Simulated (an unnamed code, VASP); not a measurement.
# Cross-check of Al8Ga4P12O47 (V_O1) between VASP and the unnamed code

Wanted: the spread between two codes on one cell, functional and k mesh. Of the first pair: The structure shown is the start of the unnamed-code relaxation below; VASP solves that cell, so the two are compared at the walk's first step.

Program: the unnamed code. Level of theory: plane waves, with VASP 6.6.1 beside it; PBEsol. Results are calculated unless marked as measured.

### Step 1. Starting point

The cell holds 71 atoms: 8 Al, 4 Ga, 12 P and 47 O. Cell: a = 9.916 Å, b = 9.916 Å, c = 11.035 Å, α = 90.6°, β = 90.6°, γ = 60.3°. It derives from Al2GaP3O12 (Al2GaP3O12 (C2)). Nearest the centre at fractional (0.707, 0.451, 0.557): P23 at 1.54 Å, Ga11 at 1.84 Å, O71 at 2.51 Å, O64 at 2.54 Å, O55 at 2.57 Å, O56 at 2.95 Å, O59 at 2.98 Å, O51 at 2.99 Å. The cell carries charge +1.

### Step 2. The unnamed code: relaxation, PBEsol

The unnamed code runs on its default PAW (the set named soft_2) files.

The two programs are compared at the cell with which this relaxation starts, whose forces are those of its first step.

input.yaml

```yaml
crystal:
  lattice:
    - [8.57541281, -4.97794799, -0.04271801]
    - [8.57541281, 4.97794799, -0.04271801]
    - [-0.08386766, 0.0, 11.03430385]
  atoms:
    - { symbol: Al, position: [0.26871419, 0.50057955, 0.16742231] }
    - { symbol: Al, position: [-0.00057955, 0.23128581, 0.83257769] }
    - { symbol: Ga, position: [0.23343575, 0.26656425, 0.5] }
    - { symbol: P, position: [0.23433128, 0.26566872, 0.0] }
    - { symbol: P, position: [0.26811048, 0.00218213, 0.66739529] }
    - { symbol: P, position: [0.49781787, 0.23188952, 0.33260471] }
    - { symbol: O, position: [0.20745554, 0.45134764, 0.55667821] }
    - { symbol: O, position: [0.44011915, 0.35410255, 0.2316637] }
    - { symbol: O, position: [0.35430687, 0.20588911, 0.89753616] }
    - { symbol: O, position: [0.04865236, 0.29254446, 0.44332179] }
    - { symbol: O, position: [0.14589745, 0.05988085, 0.7683363] }
    - { symbol: O, position: [0.29411089, 0.14569313, 0.10246384] }
    - { symbol: O, position: [0.20848048, 0.4215806, 0.05038338] }
    - { symbol: O, position: [0.42096151, 0.36823072, 0.71622935] }
    - { symbol: O, position: [0.3676206, 0.19960703, 0.37217115] }
    - { symbol: O, position: [0.0784194, 0.29151952, 0.94961662] }
    - { symbol: O, position: [0.13176928, 0.07903849, 0.28377065] }
    - { symbol: O, position: [0.30039297, 0.1323794, 0.62782885] }
    - { symbol: Al, position: [0.26871419, 1.00057955, 0.16742231] }
    - { symbol: Al, position: [-0.00057955, 0.73128581, 0.83257769] }
    - { symbol: Ga, position: [0.23343575, 0.76656425, 0.5] }
    - { symbol: P, position: [0.23433128, 0.76566872, 0.0] }
    - { symbol: P, position: [0.26811048, 0.50218213, 0.66739529] }
    - { symbol: P, position: [0.49781787, 0.73188952, 0.33260471] }
    - { symbol: O, position: [0.20745554, 0.95134764, 0.55667821] }
    - { symbol: O, position: [0.44011915, 0.85410255, 0.2316637] }
    - { symbol: O, position: [0.35430687, 0.70588911, 0.89753616] }
    - { symbol: O, position: [0.04865236, 0.79254446, 0.44332179] }
    - { symbol: O, position: [0.14589745, 0.55988085, 0.7683363] }
    - { symbol: O, position: [0.29411089, 0.64569313, 0.10246384] }
    - { symbol: O, position: [0.20848048, 0.9215806, 0.05038338] }
    - { symbol: O, position: [0.42096151, 0.86823072, 0.71622935] }
    - { symbol: O, position: [0.3676206, 0.69960703, 0.37217115] }
    - { symbol: O, position: [0.0784194, 0.79151952, 0.94961662] }
    - { symbol: O, position: [0.13176928, 0.57903849, 0.28377065] }
    - { symbol: O, position: [0.30039297, 0.6323794, 0.62782885] }
    - { symbol: Al, position: [0.76871419, 0.50057955, 0.16742231] }
    - { symbol: Al, position: [0.49942045, 0.23128581, 0.83257769] }
    - { symbol: Ga, position: [0.73343575, 0.26656425, 0.5] }
    - { symbol: P, position: [0.73433128, 0.26566872, 0.0] }
    - { symbol: P, position: [0.76811048, 0.00218213, 0.66739529] }
    - { symbol: P, position: [0.99781787, 0.23188952, 0.33260471] }
    - { symbol: O, position: [0.94011915, 0.35410255, 0.2316637] }
    - { symbol: O, position: [0.85430687, 0.20588911, 0.89753616] }
    - { symbol: O, position: [0.54865236, 0.29254446, 0.44332179] }
    - { symbol: O, position: [0.64589745, 0.05988085, 0.7683363] }
    - { symbol: O, position: [0.79411089, 0.14569313, 0.10246384] }
    - { symbol: O, position: [0.70848048, 0.4215806, 0.05038338] }
    - { symbol: O, position: [0.92096151, 0.36823072, 0.71622935] }
    - { symbol: O, position: [0.8676206, 0.19960703, 0.37217115] }
    - { symbol: O, position: [0.5784194, 0.29151952, 0.94961662] }
    - { symbol: O, position: [0.63176928, 0.07903849, 0.28377065] }
    - { symbol: O, position: [0.80039297, 0.1323794, 0.62782885] }
    - { symbol: Al, position: [0.76871419, 1.00057955, 0.16742231] }
    - { symbol: Al, position: [0.49942045, 0.73128581, 0.83257769] }
    - { symbol: Ga, position: [0.73343575, 0.76656425, 0.5] }
    - { symbol: P, position: [0.73433128, 0.76566872, 0.0] }
    - { symbol: P, position: [0.76811048, 0.50218213, 0.66739529] }
    - { symbol: P, position: [0.99781787, 0.73188952, 0.33260471] }
    - { symbol: O, position: [0.70745554, 0.95134764, 0.55667821] }
    - { symbol: O, position: [0.94011915, 0.85410255, 0.2316637] }
    - { symbol: O, position: [0.85430687, 0.70588911, 0.89753616] }
    - { symbol: O, position: [0.54865236, 0.79254446, 0.44332179] }
    - { symbol: O, position: [0.64589745, 0.55988085, 0.7683363] }
    - { symbol: O, position: [0.79411089, 0.64569313, 0.10246384] }
    - { symbol: O, position: [0.70848048, 0.9215806, 0.05038338] }
    - { symbol: O, position: [0.92096151, 0.86823072, 0.71622935] }
    - { symbol: O, position: [0.8676206, 0.69960703, 0.37217115] }
    - { symbol: O, position: [0.5784194, 0.79151952, 0.94961662] }
    - { symbol: O, position: [0.63176928, 0.57903849, 0.28377065] }
    - { symbol: O, position: [0.80039297, 0.6323794, 0.62782885] }
  host:
    repeats: [2, 2, 1]
    atoms:
      - { symbol: Al, position: [0.53742837, 1.00115911, 0.16742231] }
      - { symbol: Al, position: [-0.00115911, 0.46257163, 0.83257769] }
      # ... 16 more atoms of the perfect host
total_charge: 1
basis:
  ecutwfc: 420
  xc_grid: 2
hamiltonian:
  xc: pbesol
kpoints:
  mp_grid: { grid: [1, 1, 1], shift: [0.25, 0.25, 0.25] }
magnetization:
  spin_polarized: true
  initial_magnetization: 1
  spin_locking: { lock_magnetization: hard }
scf:
  occupations: { method: fixed }
  max_iter: 100
output:
  forces: true
  charged_corrections:
    epsilon: [2.54, 2.5, 2.55]
    static_epsilon: [5.26, 4.93, 5.05]
    defect_position: [0.707456, 0.451348, 0.556678]
relax:
  f_tol: 0.02
  max_steps: 80
  random_displacement: { amplitude: 0.05, seed: 5039 }
checkpoint:
  write: "../qp1_M1.relax.run"
  compress: false
  write_wavefunctions: true
  write_every: 100000
```

Launch:

```
> dft run input.yaml --threads 4 --pin off --max-ram 7536MiB --backend cpu --events-out ev --progress --plain --runs-dir out
```

Numbers of over 12 decimals in the logs are rounded to 6 here.

The program printed:

```text
Engine: dft, aarch64-unknown-linux-gnu
Pseudopotentials: kind: paw
Pseudopotential: Al, paw, valence charge 3, recommended cutoff 420 eV (normal), Al.paw
Pseudopotential: Ga, paw, valence charge 13, recommended cutoff 420 eV (normal), Ga.paw
Pseudopotential: P, paw, valence charge 5, recommended cutoff 420 eV (normal), P.paw
Pseudopotential: O, paw, valence charge 6, recommended cutoff 420 eV (normal), O.paw
Functional definition: PBEsol
  exchange = pbesol_x
  correlation = pbesol_c
Crystal: 71 atoms, lattice volume = 942.028 Å³
Basis set: ecut = 420 eV, 18429 PW (Γ), exchange–correlation on 144×144×150 points (8 copies of the dense FFT grid, shifted against one another)
Bands: 280, of which v1, the nominal top of the filled ones, is band 209 counted from 1 (208 counted from 0)
Symmetry: 1 space group operations
k-points: 1
Non-local potential: Al, projectors of the file, l = 0: 2, l = 1: 2, l = 2: 1
Non-local potential: Ga, projectors of the file, l = 0: 2, l = 1: 2, l = 2: 3, l = 3: 1
Non-local potential: P, projectors of the file, l = 0: 2, l = 1: 2, l = 2: 2
Non-local potential: O, projectors of the file, l = 0: 2, l = 1: 2, l = 2: 1
PAW form: soft (Blöchl's): semilocal exchange-correlation on the pseudo side does not see the compensation charge
PAW frozen core: Al, regenerated for the run's functional, and the local potential with it (the file was generated under x = pbe(κ = 0.804, μ = 0.219515), c = pbe(β = 0.066725))
PAW frozen core: Ga, regenerated for the run's functional, and the local potential with it (the file was generated under x = pbe(κ = 0.804, μ = 0.219515), c = pbe(β = 0.066725))
PAW frozen core: P, regenerated for the run's functional, and the local potential with it (the file was generated under x = pbe(κ = 0.804, μ = 0.219515), c = pbe(β = 0.066725))
PAW frozen core: O, regenerated for the run's functional, and the local potential with it (the file was generated under x = pbe(κ = 0.804, μ = 0.219515), c = pbe(β = 0.066725))
PAW one-centre angular grid: Al, 110 points (default); XC on 64 Gauss nodes
PAW one-centre angular grid: Ga, 590 points (default); XC on 64 Gauss nodes
PAW one-centre angular grid: P, 110 points (default); XC on 64 Gauss nodes
PAW one-centre angular grid: O, 110 points (default); XC on 64 Gauss nodes
Initial density: superposition of atomic densities (chi_scale 0.1, normalization cell, long waves 21 % of neutral atoms scaled as one to the charged cell's electrons (reshape's long-wave potential 1.21 eV rms, cloud 1.88 Å wide))
Starting moments: Σ|m| = 1 μB on 71 of 71 sites
Initial wavefunctions: pseudopotential atomic-orbital guess
Functional: x = pbesol(κ = 0.804, μ = 0.123457), c = pbesol(β = 0.046)
SCF iter   1: F=—  HF=-54503.667842 eV  |F-HF|=—  |Δ(HF+E_count)|=         —  Δρ=6.07e-2 (↑5.95e-2 ↓6.07e-2)  dr2=1.18e2  dr2_m=1.22e-1  M=1.000 μB ∫|m|=1.054 μB  β_m=0.30  ethr=3.10e-3  ⟨swp⟩=5.0  Hψ=2004  notcnv=0  defer=138
preconditioner: auto → Resta (q_TF=auto, 2.382 Å⁻¹)  ε∞=2.8  [insulator: Δε(μ)=0.356 eV  Ē_g=18.238 eV  n_scr=212 (ndim 8)  ℏωp=24.7 eV  f_vac=0.034  ε∞_Penn≈2.8]
spin=Collinear: Resta preconditioning applied to the charge; magnetization (m = ρ↑ − ρ↓) channel mixes plain (no charge-response kernel on spin).
SCF iter   2: F=—  HF=-54475.154764 eV  |F-HF|=—  |Δ(HF+E_count)|=    2.85e1  Δρ=3.27e-2 (↑3.02e-2 ↓3.27e-2)  dr2=3.39e1  dr2_m=3.97e-1  M=1.000 μB ∫|m|=1.067 μB  β_m=0.42  ethr=3.10e-3  ⟨swp⟩=3.0  Hψ=1005  notcnv=0  defer=139
SCF iter   3: F=—  HF=-54467.844015 eV  |F-HF|=—  |Δ(HF+E_count)|=    7.31e0  Δρ=1.97e-2 (↑1.40e-2 ↓1.97e-2)  dr2=8.09e0  dr2_m=2.63e-1  M=1.000 μB ∫|m|=1.131 μB  β_m=0.42  ethr=3.10e-3  ⟨swp⟩=4.5  Hψ=862  notcnv=0  defer=139
SCF iter   4: F=—  HF=-54466.203868 eV  |F-HF|=—  |Δ(HF+E_count)|=    1.64e0  Δρ=1.08e-2 (↑7.63e-3 ↓1.08e-2)  dr2=2.31e0  dr2_m=1.52e-1  M=1.000 μB ∫|m|=1.115 μB  β_m=0.64  ethr=1.94e-3  ⟨swp⟩=2.5  Hψ=835  notcnv=0  defer=139
SCF iter   5: F=—  HF=-54465.885401 eV  |F-HF|=—  |Δ(HF+E_count)|=   3.18e-1  Δρ=3.26e-3 (↑1.83e-3 ↓3.26e-3)  dr2=2.43e-1  dr2_m=1.56e-2  M=1.000 μB ∫|m|=1.074 μB  β_m=0.66  ethr=5.54e-4  ⟨swp⟩=3.5  Hψ=844  notcnv=0  defer=139
SCF iter   6: F=—  HF=-54465.896995 eV  |F-HF|=—  |Δ(HF+E_count)|=   1.16e-2  Δρ=1.11e-3 (↑1.06e-3 ↓1.11e-3)  dr2=3.36e-2  dr2_m=1.84e-3  M=1.000 μB ∫|m|=1.062 μB  β_m=0.72  ethr=5.83e-5  ⟨swp⟩=3.5  Hψ=927  notcnv=0  defer=139
SCF iter   7: F=—  HF=-54465.907400 eV  |F-HF|=—  |Δ(HF+E_count)|=   1.04e-2  Δρ=7.25e-4 (↑5.48e-4 ↓7.25e-4)  dr2=1.28e-2  dr2_m=3.09e-4  M=1.000 μB ∫|m|=1.060 μB  β_m=0.65  ethr=8.05e-6  ⟨swp⟩=3.0  Hψ=1015  notcnv=0  defer=139
[...]
k-point 0 ↓: bands = [... 205 lower, 2.2681, 2.3258, 2.3416, 5.2847, 6.9080, 8.0487, 8.4382, 8.7291, ... 67 higher]
--- Relaxed structure (29 steps of the walk, 24 accepted, 0 SCFs on fresh bases) ---
  F+E_penalty+E_count = -54468.70376904 eV   max|allowed force component| = 1.232e-2 eV/Å
  atoms:
    - { symbol: Al, position: [0.270010, 0.501833, 0.166069] }
    - { symbol: Al, position: [-0.00341584, 0.238876, 0.836839] }
    - { symbol: Ga, position: [0.224112, 0.268282, 0.498331] }
    - { symbol: P, position: [0.233745, 0.265531, 0.00329228] }
    - { symbol: P, position: [0.262649, 0.00771843, 0.668795] }
    - { symbol: P, position: [0.490884, 0.229271, 0.330513] }
    - { symbol: O, position: [0.199925, 0.453510, 0.552599] }
    - { symbol: O, position: [0.438862, 0.351057, 0.231110] }
    - { symbol: O, position: [0.349628, 0.205220, 0.897718] }
    - { symbol: O, position: [0.040161, 0.285605, 0.445660] }
    - { symbol: O, position: [0.137970, 0.069483, 0.767721] }
    - { symbol: O, position: [0.297312, 0.146491, 0.106456] }
    - { symbol: O, position: [0.208970, 0.422620, 0.050275] }
    - { symbol: O, position: [0.415968, 0.363535, 0.710737] }
    - { symbol: O, position: [0.360433, 0.198241, 0.369605] }
    - { symbol: O, position: [0.076142, 0.290113, 0.958486] }
    - { symbol: O, position: [0.137275, 0.071412, 0.285627] }
    - { symbol: O, position: [0.298000, 0.134800, 0.626078] }
    - { symbol: Al, position: [0.274050, 0.998057, 0.168196] }
    - { symbol: Al, position: [0.00402591, 0.725373, 0.839620] }
    - { symbol: Ga, position: [0.236045, 0.767538, 0.500560] }
    - { symbol: P, position: [0.238636, 0.762684, 0.00188832] }
    - { symbol: P, position: [0.264399, 0.500706, 0.663547] }
    - { symbol: P, position: [0.503506, 0.735639, 0.336531] }
    - { symbol: O, position: [0.202692, 0.953521, 0.559716] }
    - { symbol: O, position: [0.447099, 0.855367, 0.234084] }
    - { symbol: O, position: [0.351898, 0.703877, 0.894695] }
    - { symbol: O, position: [0.048638, 0.803403, 0.439353] }
    - { symbol: O, position: [0.143821, 0.559491, 0.765816] }
    - { symbol: O, position: [0.304186, 0.642474, 0.104158] }
    - { symbol: O, position: [0.215369, 0.918496, 0.050223] }
    - { symbol: O, position: [0.414974, 0.875672, 0.719922] }
    - { symbol: O, position: [0.374677, 0.702111, 0.376597] }
    - { symbol: O, position: [0.081020, 0.785704, 0.957531] }
    - { symbol: O, position: [0.134537, 0.584515, 0.283314] }
    - { symbol: O, position: [0.300132, 0.628707, 0.624552] }
    - { symbol: Al, position: [0.767308, 0.497656, 0.170012] }
    - { symbol: Al, position: [0.491747, 0.233531, 0.831145] }
    - { symbol: Ga, position: [0.751816, 0.161234, 0.478641] }
    - { symbol: P, position: [0.725969, 0.271452, -0.0018544] }
    - { symbol: P, position: [0.776237, 0.00737722, 0.679772] }
    - { symbol: P, position: [0.997887, 0.220352, 0.332875] }
[...]
- { symbol: Al, position: [0.765734, 1.000270, 0.163375] }
    - { symbol: Al, position: [0.494462, 0.734692, 0.832440] }
    - { symbol: Ga, position: [0.736073, 0.780442, 0.496955] }
    - { symbol: P, position: [0.735292, 0.759302, 0.00134398] }
    - { symbol: P, position: [0.777730, 0.516849, 0.671106] }
    - { symbol: P, position: [1.000264, 0.737804, 0.329822] }
[...]
- { symbol: O, position: [0.642515, 0.567609, 0.760119] }
    - { symbol: O, position: [0.797965, 0.639043, 0.103440] }
    - { symbol: O, position: [0.706145, 0.916877, 0.050696] }
    - { symbol: O, position: [0.924612, 0.871949, 0.727886] }
    - { symbol: O, position: [0.870401, 0.705435, 0.371323] }
    - { symbol: O, position: [0.580069, 0.783066, 0.951427] }
    - { symbol: O, position: [0.640138, 0.582068, 0.292167] }
    - { symbol: O, position: [0.802896, 0.653085, 0.630704] }
```

Wall time 12 min (4 threads of Arm Neoverse V1, shared host); peak memory 2.9 GiB.

[end of part 1 of 3]

[Lines on the potential files, build, host, timing and source positions are cut from VASP's logs without a mark.]

[Logs are printed without paths, hosts, clocks, repeated set-up lines and the standing remarks that a program may print on its own settings, such as how far it seeks lower states.]

[Hosts, paths, dates, database ids (printed as entryN), source tags and the programs' standing remarks are cut or masked in the printed files.]

[VASP runs that did not converge can be left out without a line of their own.]
